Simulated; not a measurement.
# What BaLiGe (built on the sites of a database entry of BaLiSi) distorts into, part 2 of 3

Aim: this structure of BaLiGe (built on the sites of a database entry of BaLiSi) is to be tested for unstable modes, and one is followed downhill.

DFT PBE+D4, scalar-relativistic, plane waves, PAW.

So far, highest frequency on the path or at a solved wavevector (cm⁻¹): step 2 (response at finite wavevector) 304. Also lowest frequency on the path (cm⁻¹): step 2 -105.

The structure was built from a prototype and need not be the compound's stable phase.

**4. The mode frozen in, largest atomic shift 0.45 Å**

The atoms are moved along the unstable eigenvector, the largest shift by 0.45 Å, with the cell fixed.

Input file input.yaml:

```yaml
crystal:
  lattice:
    - [-4.9450818579, -2.8547e-06, 0.0]
    - [-2.4725384567, -4.2825679401, -3.8936167477]
    - [-2.4725384567, -4.2825679401, 3.8936167477]
  atoms:
    - { symbol: Ba, position: [0.6773199661, 0.3226800339, 0.3226800339] }
    - { symbol: Ba, position: [0.6560133673, 0.8439866327, 0.8439866327] }
    - { symbol: Li, position: [0.0, 0.2681715095, 0.7318284905] }
    - { symbol: Li, position: [1.0, 0.7318284905, 0.2681715095] }
    - { symbol: Ge, position: [0.3333333333, 0.8588797774, 0.474453556] }
    - { symbol: Ge, position: [0.3333333333, 0.474453556, 0.8588797774] }
kpoints:
  mp_grid: { grid: [8, 8, 8] }
hamiltonian:
  xc: pbe
  dispersion: d4
scf:
  occupations: { method: methfessel_paxton, width: 0.2 }
output:
  forces: true
  stress: true
  eigenvalues: true
```

Started as:

```sh
> dft run input.yaml --threads 4 --pin off --max-ram 14336MiB --backend cpu --events-out ev --progress --plain --runs-dir out
```

Numbers of over 12 decimals in the logs are rounded to 6 here.

Log:

```text
[...]
Crystal: 6 atoms, lattice volume = 164.915 Å³
Basis set: ecut = 420 eV, 3239 PW (Γ), exchange–correlation on 72×90×90 points (8 copies of the dense FFT grid, shifted against one another)
Bands: 33, of which v1, the nominal top of the filled ones, is band 27 counted from 1 (26 counted from 0)
Symmetry: 4 space group operations
[...]
k-points: 95 of 512 (time reversal used)
[...]
k-point 0: bands = [... 23 lower, 5.9688, 6.0713, 6.1083, 6.2793, 7.6657, 8.1507, 8.5694, 9.6121, ... 2 higher]
  k-point 1: bands = [... 23 lower, 5.9012, 6.0659, 6.2248, 6.3421, 7.6784, 8.1155, 8.6532, 9.5872, ... 2 higher]
  k-point 2: bands = [... 23 lower, 5.7994, 6.1347, 6.3971, 6.4520, 7.6526, 8.0553, 8.8044, 9.5410, ... 2 higher]
  k-point 94: bands = [... 23 lower, 5.3010, 6.2732, 6.4489, 6.4746, 7.9671, 8.4095, 8.4832, 9.6317, ... 2 higher]
[key lines of the parts left out:]
SCF converged after 8 iterations
Free energy (F): -20901.812999 eV
Fermi energy:    7.214804 eV
P = ⅓ Tr σ = -0.1701 GPa (-1.701 kbar)
```

The job ended after 7.5 s (4 threads of Intel Xeon Platinum 8488C (Sapphire Rapids), shared host; peak memory 0.76 GiB; 29 s of CPU time).

Numbers from this step:

- pressure: -0.1701 GPa
- energy from the undistorted cell: -34.43 meV/atom

The energy, extrapolated to zero smearing, is -34.43 meV/atom against the undistorted cell.

The run ends at a pressure of -0.17 GPa, with forces up to 0.59 eV/Å.

**5. Energy along the mode, all amplitudes (two of the runs are shown above)**

An imaginary frequency means negative curvature, so the energy should fall and then rise again as anharmonic terms take over.

Numbers from this step:

```
depth at the lowest point sampled  : 34.43 meV/atom
largest atomic shift at that point : 0.45 Å
```

Table of energy from the parent by largest atomic shift:

```
largest atomic shift (Å)  energy from the parent (meV/atom)
                   0.000                                  0
                   0.040                             -0.873
                   0.080                              -3.28
                   0.140                              -8.58
                   0.220                              -16.7
                   0.320                              -26.7
                   0.450                              -34.4
                   0.600                              -23.6
```

Displacement at unit largest shift by atom:

```
atom  x (Å)  y (Å)  z (Å)  size
 Ba1   0.00   0.20   0.00  0.20
 Ba2   0.00  -0.20   0.00  0.20
 Li3   0.00   0.00  -0.31  0.31
 Li4   0.00   0.00   0.31  0.31
 Ge5   0.00   0.00   1.00  1.00
 Ge6   0.00   0.00  -1.00  1.00
```

The lowest of the steps tried is at 0.45 Å, 34.4 meV/atom below the parent; the bottom of the well need not coincide with a step.

**6. Relaxing from the distorted cell**

Starting from the lowest point found, all atoms and the cell are let go, so that strain and other modes of the same symmetry can join in.

input.yaml, as its differences from that of step 4:

```diff
@@ -23 +23,10 @@
   eigenvalues: true
+  write_density: true
+  write_potential: true
+  elf: true
+  volumetric_format: npy
+relax:
+  adjacent_minimum: "off"
+  f_tol: 0.002
+  max_steps: 120
+  cell: { stress_tol: 0.03 }
```

Log:

```text
[...]
Crystal: 6 atoms, lattice volume = 164.915 Å³
Basis set: ecut = 420 eV, 3239 PW (Γ), exchange–correlation on 72×90×90 points (8 copies of the dense FFT grid, shifted against one another)
Bands: 33, of which v1, the nominal top of the filled ones, is band 27 counted from 1 (26 counted from 0)
Symmetry: 4 space group operations
[...]
k-points: 95 of 512 (time reversal used)
[...]
SCF iter   1: F=—  HF=-20901.813300 eV  |F-HF|=—  |Δ(HF+E_count)|=         —  Δρ=1.56e-3  dr2=8.96e-3  ethr=1.77e-3  ⟨swp⟩=9.2  Hψ=14452  notcnv=0
[...]
SCF iter   8: F=-20901.812999 eV  HF=-20901.812999 eV  |F-HF|=1.99e-9  |Δ(HF+E_count)|=   1.03e-9  S|Δr|=    0.00e0  Δρ=1.65e-6  dr2=8.42e-9  ethr=1.85e-10  ⟨swp⟩=11.2  Hψ=24582  notcnv=0
SCF 1 converged in 8 iterations: F = -20901.812999 eV  dr2 = 8.42e-9
[...]
relax step   1: F+E_penalty+E_count = -20901.81299869 eV  Δ(F+E_penalty+E_count) = +0.000e0 eV  max|allowed force component| = 5.916e-1 eV/Å  Δτ_max = 0.0000 Å  P = -0.170 GPa  Ω = 164.915 Å³  (8 SCF iters, dr2 threshold 1.00e-7 eV, accepted)
Crystal: 6 atoms, lattice volume = 163.107 Å³
Basis set: ecut = 420 eV, 3231 PW (Γ), exchange–correlation on 72×90×90 points (8 copies of the dense FFT grid, shifted against one another)
[...]
iter 1 solved again at ethr=4.68e-4 eV; its pass at ethr=3.10e-3 eV (dr2=2.53e-1 eV) is discarded
[...]
SCF iter   8: F=-20901.914439 eV  HF=-20901.914439 eV  |F-HF|=6.09e-9  |Δ(HF+E_count)|=   2.55e-7  S|Δr|=    0.00e0  Δρ=3.67e-6  dr2=3.45e-8  ethr=1.11e-9  ⟨swp⟩=12.2  Hψ=27464  notcnv=0
SCF 2 converged in 8 iterations: F = -20901.914439 eV  dr2 = 3.45e-8
relax step   2: F+E_penalty+E_count = -20901.91443854 eV  Δ(F+E_penalty+E_count) = -1.014e-1 eV  max|allowed force component| = 2.002e-1 eV/Å  Δτ_max = 0.1983 Å  P = -0.570 GPa  Ω = 163.107 Å³  energy of the carried Pulay correction = +8.650e-5 eV  (8 SCF iters, dr2 threshold 6.00e-7 eV, accepted)
Crystal: 6 atoms, lattice volume = 159.449 Å³
Basis set: ecut = 420 eV, 3125 PW (Γ), exchange–correlation on 72×90×90 points (8 copies of the dense FFT grid, shifted against one another)
[...]
SCF iter   7: F=-20901.960331 eV  HF=-20901.960331 eV  |F-HF|=1.50e-8  |Δ(HF+E_count)|=   1.14e-6  S|Δr|=    0.00e0  Δρ=8.38e-6  dr2=3.00e-7  ethr=1.11e-9  ⟨swp⟩=9.9  Hψ=28002  notcnv=0
SCF 3 converged in 7 iterations: F = -20901.960331 eV  dr2 = 3.00e-7
relax step   3: F+E_penalty+E_count = -20901.96033110 eV  Δ(F+E_penalty+E_count) = -4.589e-2 eV  max|allowed force component| = 9.422e-2 eV/Å  Δτ_max = 0.1905 Å  P = -0.224 GPa  Ω = 159.449 Å³  energy of the carried Pulay correction = +2.645e-4 eV  (7 SCF iters, dr2 threshold 6.00e-7 eV, accepted)
[...]
relax step   4: F+E_penalty+E_count = -20901.96279124 eV  Δ(F+E_penalty+E_count) = -2.460e-3 eV  max|allowed force component| = 1.172e-2 eV/Å  Δτ_max = 0.0256 Å  P = +0.121 GPa  Ω = 158.228 Å³  energy of the carried Pulay correction = +3.248e-4 eV  (6 SCF iters, dr2 threshold 5.55e-7 eV, accepted)
[...]
relax step   5: F+E_penalty+E_count = -20901.96450774 eV  Δ(F+E_penalty+E_count) = -1.716e-3 eV  max|allowed force component| = 3.507e-3 eV/Å  Δτ_max = 0.0092 Å  P = -0.027 GPa  Ω = 158.903 Å³  energy of the carried Pulay correction = +2.914e-4 eV  (6 SCF iters, dr2 threshold 3.13e-7 eV, accepted)
[...]
relax step   6: F+E_penalty+E_count = -20901.96453548 eV  Δ(F+E_penalty+E_count) = -2.775e-5 eV  max|allowed force component| = 5.602e-4 eV/Å  Δτ_max = 0.0014 Å  P = -0.006 GPa  Ω = 158.785 Å³  energy of the carried Pulay correction = +2.973e-4 eV  (6 SCF iters, dr2 threshold 7.68e-10 eV, accepted)
[...]
SCF iter   1: F=—  HF=-20901.964272 eV  |F-HF|=—  |Δ(HF+E_count)|=         —  Δρ=1.34e-5  dr2=5.38e-8  ethr=4.20e-7  ⟨swp⟩=3.0  Hψ=22704  notcnv=0
eigensolver tolerance schedule: the retry pair's looser diagonalisation over-reported the residual by 4213.01 of it (diagonalisation noise at 1.33 of the residual, at the tolerance the schedule requests for it); recorded, not acted on — ethr = c·dr2/N_el stays at c = 1.0e-1
SCF iter   2: F=—  HF=-20901.964233 eV  |F-HF|=—  |Δ(HF+E_count)|=   3.96e-5  S|Δr|=    0.00e0  Δρ=1.03e-5  dr2=7.24e-8  ethr=9.96e-11  ⟨swp⟩=3.1  Hψ=7876  notcnv=0
[...]
SCF iter   6: F=-20901.964233 eV  HF=-20901.964233 eV  |F-HF|=7.28e-12  |Δ(HF+E_count)|=  7.28e-12  S|Δr|=    0.00e0  Δρ=4.68e-8  dr2=5.96e-12  ethr=1.00e-12  ⟨swp⟩=6.6  Hψ=15360  notcnv=0
SCF 7 converged in 6 iterations: F = -20901.964233 eV  dr2 = 5.96e-12
relax step   7: F+E_penalty+E_count = -20901.96423292 eV  Δ(F+E_penalty+E_count) = +3.026e-4 eV  max|allowed force component| = 5.632e-4 eV/Å  Δτ_max = 0.0000 Å  P = -0.006 GPa  Ω = 158.785 Å³  stress off target by 9.72e-3 GPa  SCF on the basis re-selected at this cell (its energy is not comparable with the rows above)  (6 SCF iters)
basis re-selected at this cell: Δ(F+E_penalty+E_count) = +3.026e-4 eV, ΔP = +0.001 GPa vs the last step (what re-selecting the basis moved, of the pressure what is left beyond the Pulay correction that the steps carried, after the strain that the cell walked since its last selection, with what the two solves' SCF thresholds leave and, on support functions, any second-order correction that the steps lacked; it is no m [...]
SCF converged after 6 iterations
[...]
Free energy (F): -20901.964233 eV
[...]
Internal energy: -20901.971782 eV  (E = F + TS)
E sigma→0 (E₀):  -20901.966120 eV
Entropy (-TS):   0.007549 eV (1.258 meV/atom)
Fermi energy:    7.775954 eV
[...]
--- Forces (eV/Å), atoms counted from 1 ---
  atom   1  Ba     0.00000000    -0.00046168     0.00000000
  atom   2  Ba    -0.00000000     0.00000148     0.00000000
  atom   3  Li    -0.00000000     0.00020566     0.00056319
  atom   4  Li    -0.00000000     0.00020566    -0.00056319
  atom   5  Ge    -0.00000000     0.00002442     0.00039095
  atom   6  Ge    -0.00000000     0.00002442    -0.00039095
  max |Σ_I F_I| component: 3.66e-8 eV/Å
--- Stress (GPa, compression-positive) ---
       -0.000379       0.000000       0.000000
        0.000000      -0.009723       0.000000
        0.000000      -0.000000      -0.007186
  P = ⅓ Tr σ = -0.0058 GPa (-0.058 kbar)
--- Band table (eV; the first three rows and the last of 95) ---
  k-point 0: bands = [... 23 lower, 6.2638, 6.3784, 6.5531, 6.7575, 7.9344, 8.5469, 9.2357, 10.1874, ... 2 higher]
  k-point 1: bands = [... 23 lower, 6.2404, 6.2594, 6.6803, 6.8330, 7.9818, 8.6116, 9.2298, 9.9515, ... 2 higher]
  k-point 2: bands = [... 23 lower, 6.0429, 6.2963, 6.8955, 6.9743, 8.0071, 8.6660, 9.2782, 9.6847, ... 2 higher]
  k-point 94: bands = [... 23 lower, 5.6562, 6.4892, 6.7679, 6.9423, 8.6258, 8.7797, 9.0042, 9.6337, ... 2 higher]
--- Relaxed structure (6 steps of the walk, 6 accepted, 1 SCFs on fresh bases) ---
  F+E_penalty+E_count = -20901.96423292 eV   max|allowed force component| = 5.632e-4 eV/Å   (the final SCF, on the basis selected at the relaxed cell)
  cell:  # Å, volume = 158.7847 Å³
    - [-4.944450, -2.8543392714950045e-6, 2.595760719814217e-18]
    - [-2.472222, -4.162726, -3.857296]
    - [-2.472222, -4.162726, 3.857296]
  atoms:
    - { symbol: Ba, position: [0.703969, 0.296031, 0.296031] }
    - { symbol: Ba, position: [0.622772, 0.877228, 0.877228] }
    - { symbol: Li, position: [0.000544593, 0.294540, 0.704371] }
    - { symbol: Li, position: [1.000545, 0.704371, 0.294540] }
    - { symbol: Ge, position: [0.336085, 0.845080, 0.482751] }
    - { symbol: Ge, position: [0.336085, 0.482751, 0.845080] }
```

It took 60 s on 4 threads; peak memory 0.84 GiB; 3.9 min of CPU time.

The steps of the relaxation:

```
step  energy less that of the first step (eV)  largest force component (eV/Å)  pressure (GPa)  volume (Å³)
   1                                   0.0000                          0.5916           -0.17       164.92
   2                                  -0.1014                          0.2002           -0.57       163.11
   3                                  -0.1473                          0.0942           -0.22       159.45
   4                                  -0.1498                          0.0117            0.12       158.23
   5                                  -0.1515                          0.0035           -0.03       158.90
   6                                  -0.1515                          0.0006           -0.01       158.78
  7*                                  -0.1512                          0.0006           -0.01       158.78
```

Relaxation steps marked * repeat the geometry before them on a plane-wave basis chosen anew for their cell, so energy and pressure can jump there.

Forces are held to the 4 operations that the run works with; a distortion that breaks them can't arise in this run.

```
conventional cell, symmetrised  before  after  change
                         a (Å)   4.945  4.944  -0.0 %
                         b (Å)   7.787  7.715  -0.9 %
                         c (Å)   8.565  8.325  -2.8 %
              volume (Å³/atom)   27.49  26.46  -3.7 %
```

The atoms that moved most (Å, as changes of fractional coordinates times the final cell):

```
atom     dx      dy      dz  length
 Ba2  0.000  -0.277   0.000   0.277
 Ba1  0.000   0.222   0.000   0.222
 Li3  0.000   0.005  -0.208   0.208
 Li4  0.000   0.005   0.208   0.208
 Ge5  0.000   0.023   0.085   0.088
 Ge6  0.000   0.023  -0.085   0.088
```

Final coordinates:

```cif
data_structure
_symmetry_space_group_name_H-M 'P 1'
_symmetry_Int_Tables_number 1
_cell_length_a 4.9444
_cell_length_b 6.1902
_cell_length_c 6.1902
_cell_angle_alpha 77.090
_cell_angle_beta 66.461
_cell_angle_gamma 66.461
_cell_volume 158.78
loop_
_atom_site_label
_atom_site_type_symbol
_atom_site_fract_x
_atom_site_fract_y
_atom_site_fract_z
_atom_site_occupancy
Ba1 Ba 0.70397 0.29603 0.29603 1
Ba2 Ba 0.62277 0.87723 0.87723 1
Li3 Li 0.00054 0.29454 0.70437 1
Li4 Li 0.00054 0.70437 0.29454 1
Ge5 Ge 0.33608 0.84508 0.48275 1
Ge6 Ge 0.33608 0.48275 0.84508 1
```

This step gave:

```
pressure        : -0.005763 GPa
volume per atom : 26.46 Å³
```

Valence density in the bc plane of the conventional cell at fractional x = 0.500, with atoms of Ba and Li and Ge within 0.2 Å of it. It is the smooth field of the valence electrons, not physical close to the nuclei.

Values in e/Å³, 12 rows by 16 columns, each cell a mean:
```
 1  1  0  0  0  0  0  0  0  0  0  0  0  0  1  1
 1  1  1  0  0  0  1  1  1  1  0  0  0  0  1  1
 1  1  0  0  0  0  1  1  1  1  1  0  0  0  1  1
 0  0  0  0  0  0  1  1  1  1  0  0  0  0  0  0
 0  0  0  0  0  0  0  0  0  0  0  0  0  0  0  0
 0  0  1  4  1  0  0  0  0  0  0  0  3  3  0  0
 0  0  1  3  1  0  0  0  0  0  0  0  2  2  0  0
 0  0  0  0  0  0  0  0  0  0  0  0  0  0  0  0
 0  0  0  0  0  1  0  0  0  0  0  1  0  0  0  0
 0  0  0  1  8 19  2  0  0  1 13 16  1  0  0  0
 0  0  0  1  6 13  2  0  0  1  9 10  1  0  0  0
 0  0  0  0  0  0  0  0  0  0  0  0  0  0  0  0
```
Columns run along b (7.7 Å), rows up along c (8.3 Å), edges of the conventional cell, whose origin can differ from the input's. Atoms in or near the plane, at fractional coordinates: Ba at (0.50, 0.80), Ba at (0.00, 0.88), Li at (0.80, 0.50), Li at (0.20, 0.50), Ge at (0.68, 0.16), Ge at (0.32, 0.16).

Electrostatic potential energy in the bc plane of the conventional cell at fractional x = 0.500, with atoms of Ba and Li and Ge within 0.2 Å of it. With pseudopotentials it is smooth inside the atoms' cores, unlike the true potential.

Ten even steps from '_' (-35 eV) to '@' (10 eV), each cell a mean:
```
..--++%%@@@@@@@@@@@@%%%%%%@@@@@@@@@@@@##==::
____--##@@@@@@@@%%##++++**%%@@@@@@@@%%++..__
____::**%%@@@@%%**--....::++%%@@@@@@##==____
____--**%%@@@@%%==..______--**%%@@@@%%==..__
..::++%%@@@@@@##==________::**%%@@@@%%**--..
++**%%@@@@@@@@%%++..______--**%%@@@@@@%%##++
%%%%@@@@@@@@@@%%##==::..::++%%@@@@@@@@@@@@%%
@@@@@@@@@@@@@@@@%%##**++**%%%%@@@@@@@@@@@@@@
@@@@@@@@@@@@@@@@@@%%%%%%%%@@@@@@@@@@@@@@@@@@
@@@@@@##**##%%@@@@@@@@@@@@@@@@%%##**##%%@@@@
@@@@%%++::--**%%@@@@@@@@@@@@@@%%==::--**@@@@
@@@@##==__::**%%@@@@@@@@@@@@@@##==__::**%%@@
@@@@%%**==++##@@@@@@@@@@@@@@@@%%**==++##@@@@
@@@@@@%%%%%%@@@@@@@@@@@@@@@@@@@@%%%%%%@@@@@@
@@@@@@@@@@@@@@@@@@@@@@@@@@@@@@@@@@@@@@@@@@@@
@@@@@@@@@@@@@@@@@@@@@@@@@@@@@@@@@@@@@@@@@@@@
@@@@@@@@@@%%****##@@@@@@@@%%****##@@@@@@@@@@
@@@@@@@@%%++::::--**@@@@%%++::::--##@@@@@@@@
@@@@@@@@##--____..==%%@@##::____..++%%@@@@@@
@@@@@@@@##--____..==%%@@##::____..++%%@@@@@@
@@@@@@@@%%++::::--**@@@@%%++::::--##@@@@@@@@
%%%%@@@@@@%%****##%%@@@@@@%%****##%%@@@@@@%%
**##%%@@@@@@@@@@@@@@@@@@@@@@@@@@@@@@@@%%##**
```
Columns run along b (7.7 Å; values clipped at the 3rd and 97th percentile), rows up along c (8.3 Å), edges of the conventional cell, whose origin can differ from the input's. Atoms in or near the plane, at fractional coordinates: Ba at (0.50, 0.80), Ba at (0.00, 0.88), Li at (0.80, 0.50), Li at (0.20, 0.50), Ge at (0.68, 0.16), Ge at (0.32, 0.16).

ELF in the bc plane of the conventional cell at fractional x = 0.500, with atoms of Ba and Li and Ge within 0.2 Å of it. It is the smooth field of the valence electrons, not physical close to the nuclei.

Values, 12 rows by 16 columns, each cell a mean:
```
0.62 0.78 0.45 0.18 0.34 0.30 0.27 0.38 0.40 0.30 0.26 0.36 0.23 0.28 0.74 0.69
0.14 0.73 0.65 0.11 0.05 0.30 0.76 0.68 0.60 0.79 0.48 0.08 0.05 0.44 0.82 0.31
0.77 0.75 0.37 0.07 0.05 0.43 0.82 0.32 0.15 0.74 0.65 0.11 0.05 0.22 0.66 0.78
0.25 0.17 0.13 0.17 0.12 0.22 0.65 0.80 0.79 0.75 0.36 0.12 0.16 0.14 0.14 0.23
0.10 0.10 0.10 0.11 0.10 0.10 0.15 0.29 0.32 0.19 0.11 0.10 0.11 0.10 0.10 0.10
0.16 0.04 0.40 0.77 0.32 0.04 0.09 0.07 0.06 0.09 0.06 0.13 0.70 0.62 0.07 0.12
0.15 0.05 0.27 0.56 0.22 0.16 0.24 0.16 0.14 0.22 0.21 0.12 0.50 0.44 0.05 0.12
0.17 0.25 0.35 0.44 0.58 0.67 0.55 0.34 0.30 0.47 0.65 0.63 0.48 0.38 0.29 0.19
0.15 0.33 0.60 0.67 0.58 0.52 0.52 0.51 0.50 0.52 0.52 0.55 0.65 0.66 0.43 0.19
0.11 0.29 0.51 0.42 0.17 0.09 0.26 0.48 0.54 0.34 0.12 0.11 0.35 0.51 0.38 0.15
0.06 0.16 0.43 0.44 0.23 0.14 0.29 0.45 0.49 0.35 0.17 0.17 0.38 0.48 0.25 0.07
0.48 0.29 0.22 0.49 0.60 0.55 0.44 0.29 0.25 0.39 0.52 0.59 0.56 0.29 0.22 0.44
```
Columns run along b (7.7 Å), rows up along c (8.3 Å), edges of the conventional cell, whose origin can differ from the input's. Atoms in or near the plane, at fractional coordinates: Ba at (0.50, 0.80), Ba at (0.00, 0.88), Li at (0.80, 0.50), Li at (0.20, 0.50), Ge at (0.68, 0.16), Ge at (0.32, 0.16).

The distorted start has space group Imm2; the relaxation ends in Imm2.

**7. The new phase in its own primitive cell**

The relaxed structure is symmetrised, reduced to its primitive cell and relaxed tightly, as its phonons need.

Input file input.yaml:

```yaml
crystal:
  lattice:
    - [-2.4722248515, 3.8572961541, 4.1627244868]
    - [2.4722248515, -3.8572961541, 4.1627244868]
    - [2.4722248515, 3.8572961541, -4.1627244868]
  atoms:
    - { symbol: Ba, position: [0.2960312054, 0.2960312054, 0.0] }
    - { symbol: Ba, position: [0.8772276999, 0.3772276999, 0.5] }
    - { symbol: Li, position: [0.294539913, 0.9994554071, 0.2950845059] }
    - { symbol: Li, position: [0.7043709012, 0.9994554071, 0.7049154941] }
    - { symbol: Ge, position: [0.8450796001, 0.6639151403, 0.1811644598] }
    - { symbol: Ge, position: [0.4827506804, 0.6639151403, 0.8188355402] }
kpoints:
  mp_grid: { grid: [8, 8, 8] }
hamiltonian:
  xc: pbe
  dispersion: d4
scf:
  occupations: { method: methfessel_paxton, width: 0.2 }
output:
  forces: true
  stress: true
  eigenvalues: true
relax:
  adjacent_minimum: "off"
  f_tol: 0.001
  max_steps: 60
  cell: { stress_tol: 0.01 }
```

Log:

```text
[...]
Crystal: 6 atoms, lattice volume = 158.785 Å³
Basis set: ecut = 420 eV, 3097 PW (Γ), exchange–correlation on 90×90×90 points (8 copies of the dense FFT grid, shifted against one another)
Bands: 33, of which v1, the nominal top of the filled ones, is band 27 counted from 1 (26 counted from 0)
Symmetry: 4 space group operations
[...]
k-points: 95 of 512 (time reversal used)
[...]
- [2.4722248515, 3.8572961541, -4.1627244868]
  atoms:
    - { symbol: Ba, position: [0.296031, 0.2960312054, -1.6125433885264943e-17] }
    - { symbol: Ba, position: [0.877228, 0.377228, 0.500000] }
    - { symbol: Li, position: [0.294540, 0.9994554071, 0.295085] }
    - { symbol: Li, position: [0.704371, 0.9994554071, 0.704915] }
    - { symbol: Ge, position: [0.845080, 0.663915, 0.181164459825] }
    - { symbol: Ge, position: [0.48275068045, 0.663915, 0.818836] }
[key lines of the parts left out:]
SCF converged after 8 iterations
Free energy (F): -20901.964233 eV
Fermi energy:    7.775954 eV
P = ⅓ Tr σ = -0.0058 GPa (-0.058 kbar)
```

Run time: 17 s. Hardware: 4 threads; peak memory 0.82 GiB; 68 s of CPU time.

Little changed from the start: no atom moved by 0.005 Å and no cell edge by 0.1 %.

The largest force component left is 0.56 meV/Å and the pressure is -0.006 GPa, within the tolerances set. The cell now holds 26.46 Å³/atom.

(Continued in part 3 of 3.)

[Logs are printed without paths, hosts, clocks, repeated set-up lines and the standing remarks that a program may print on its own settings, such as how far it seeks lower states.]

[Hosts, paths, dates, database ids (printed as entryN), source tags and the programs' standing remarks are cut or masked in the printed files.]
